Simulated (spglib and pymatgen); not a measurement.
LuZnPd structure problem

LuZnPd: hexagonal, a = 7.1063 Å, b = 7.1063 Å, c = 3.8069 Å, α = 90.00°, β = 90.00°, γ = 120.00°.

Question: Compute d for (0 -1 1) and (023) and their interplanar angle.

Answer: d(0 -1 1) = 3.238 Å, d(023) = 1.173 Å, angle between normals 54.2°; both lie in the zone [-1 0 0].

Question: Give the spacings of the planes (212) and (2 -2 1) and the angle between them.

Answer: d(212) = 1.473 Å, d(2 -2 1) = 2.393 Å, angle between normals 54.6°; both lie in the zone [5 2 -6].

Question: Give the spacings of the planes (-1 0 3) and (311) and the angle between them.

Answer: d(-1 0 3) = 1.243 Å, d(311) = 1.557 Å, angle between normals 77.2°; both lie in the zone [-3 10 -1].

Structure: Materials Project mp-1087473, relaxed with DFT. Worked out with spglib and pymatgen to 0.01 Å.
